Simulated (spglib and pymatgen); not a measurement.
Zr6MnBi2: hexagonal, a = 7.8516 Å, b = 7.8516 Å, c = 3.8404 Å, α = 90.00°, β = 90.00°, γ = 120.00°.

Q: Give the spacings of the planes (3 -1 -2) and (123) and the angle between them.

A: d(3 -1 -2) = 1.538 Å, d(123) = 1.146 Å, angle between normals 125.7°; both lie in the zone [1 -11 7].

Q: Give the spacings of the planes (120) and (023) and the angle between them.

A: d(120) = 2.570 Å, d(023) = 1.198 Å, angle between normals 70.6°; both lie in the zone [6 -3 2].

Q: Give the spacings of the planes (1 1 -2) and (131) and the angle between them.

A: d(1 1 -2) = 1.725 Å, d(131) = 1.693 Å, angle between normals 91.0°; both lie in the zone [7 -3 2].

Structure: Materials Project mp-1205996, relaxed with DFT. (spglib and pymatgen; tolerance 0.01 Å.)
